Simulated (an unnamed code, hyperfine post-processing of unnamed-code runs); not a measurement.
# A contact shift by hand: 7Li in Li3FeP2O8

A spin-polarised calculation (DFT, PBEsol+U, plane-wave PAW, default files (PAW set soft_2), collinear spin, scalar-relativistic; the unnamed code) with all Fe moments parallel (S = 2.5 each) puts a spin density ρ↑ − ρ↓ of 0.004879 e/Å³, counted along the moments, at one Li nucleus (2 Fe through links of 92° (4)). Take g = 2, spin-only moments and Θ = 0 K (a pure Curie law); γ/2π of 7Li is 16.5483 MHz/T.

**Task.** Find the contact field, the hyperfine constant and the contact shift at 330 K and 270 K, supposing that the crystal is a paramagnet with these local moments at both.

1. A spin density ρ_s carries a moment density μB ρ_s, and the contact field is B_c = (2μ₀/3) μB ρ_s. For 1 e/Å³ that is 7.769 T, so B_c = 0.0379 T.

2. With H = A S·I summed over the ions, A = γB_c/(2πS) = 16.5483 × 0.0379 / 2.5 = 0.251 MHz.

3. In a field B0 the paramagnet reaches only a fraction of saturation, M/M_sat = g μB (S + 1) B0 / [3 k_B (T − Θ)]. At 330 K this is 4.7495e-03 per tesla, or 4.46 % at 9.4 T.

4. The shift is that fraction of B_c over B0, so B0 drops out: δ = 0.0379 × 4.7495e-03 × 10⁶ = 180 ppm at 330 K.

5. At 270 K it scales by (330 − Θ)/(270 − Θ) = 1.222, to 220 ppm.

6. The sign says that the spin at the nucleus is parallel to the Fe moments, as where half-filled orbitals delocalise onto the site. Over this level and the 2 others of the session's ladder with the same moment and an open gap (any hybrids aside), the field runs from 0.0281 to 0.0510 T. Spin flips in this cell gave a rough Θ of -70 K, not relied on, which would scale the first shift by 0.83. The flip reverses only 2 of the 4 nearest couplings; if all are alike and farther ones are small, Θ would be near -139 K, and at 330 K every shift would be 0.70 times the value at Θ = 0. Orbital and pseudocontact parts are not included.

Measured cost of this study's runs, whether or not they are used above (unnamed code, Li3FeP2O8, 28 atoms), all on 8 threads of Intel Xeon Platinum 8488C (Sapphire Rapids), shared host:

| run | level | k-mesh | cutoff | runs | wall time |
| --- | --- | --- | --- | --- | --- |
| relaxation of atoms and fields at the nuclei | PBEsol+U, spin-polarised | 2×4×3 | 420 eV | 1 | 64 s |
| SCF and fields at the nuclei | PBEsol+U, spin-polarised | 3×5×4 | 420 eV | 2 | 19 to 58 s each |
| SCF and fields at the nuclei | r2SCAN+U, spin-polarised | 3×5×4 | 500 eV | 1 | 56 s |
| SCF and fields at the nuclei | PBEsol, spin-polarised | 3×5×4 | 420 eV | 1 | 21 s |
| SCF and fields at the nuclei (altered settings) | PBEsol+U, spin-polarised | 3×5×4 | 550 eV | 1 | 44 s |

[Hosts, paths, dates, database ids (printed as entryN), source tags and the programs' standing remarks are cut or masked in the printed files.]
